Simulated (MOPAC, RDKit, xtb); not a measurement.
Two conformers of C3H9N (SMILES CCCN), B3LYP-D3(BJ)/def2-TZVP minima.
Conformer 1 (charge 0, multiplicity 1, Z-matrix in Å and degrees):
```
C
H 1 1.0954
H 1 1.0954 2 106.31
C 1 1.5263 2 109.85 3 118.80
H 4 1.0912 1 111.56 2 -58.31
H 4 1.0928 5 107.70 1 -122.15
H 4 1.0928 5 107.70 6 -115.69
C 1 1.5300 2 108.88 3 -117.15
H 8 1.0944 1 109.29 2 179.92
H 8 1.0944 9 106.04 1 -117.70
N 8 1.4615 9 107.81 10 -115.25
H 11 1.0141 8 110.49 9 178.08
H 11 1.0141 12 106.73 8 -120.18
```
Conformer 2 (charge 0, multiplicity 1):
```
atom    x (Å)    y (Å)    z (Å)
----  -------  -------  -------
C      1.4086   0.4664   0.1119
C      0.4574  -0.7264   0.0857
C     -0.9122  -0.4091  -0.5255
N     -1.7266   0.5837   0.1732
H      1.5809   0.8517  -0.8967
H      1.0098   1.2837   0.7167
H      2.3775   0.1942   0.5336
H      0.9113  -1.5431  -0.4855
H      0.3124  -1.1063   1.1031
H     -1.4972  -1.3302  -0.5908
H     -0.7757  -0.0589  -1.5534
H     -1.8793   0.3083   1.1371
H     -1.2668   1.4859   0.1907
```

No zero-point or thermal terms.

The state that PM6 reach isn't checked.

The values were computed with MOPAC for PM6 (differences of heats of formation); RDKit for the force fields; xtb for the GFN methods. Each number belongs to the level named beside it.

Question: One of these levels gives -0.2 kJ/mol for the electronic energy of conformer 2 less that of conformer 1. Which one is it?
(A) GFN2-xTB
(B) PM6
(C) UFF

Answer: B, PM6. The others give 4.0 (UFF), 1.7 (GFN2-xTB)
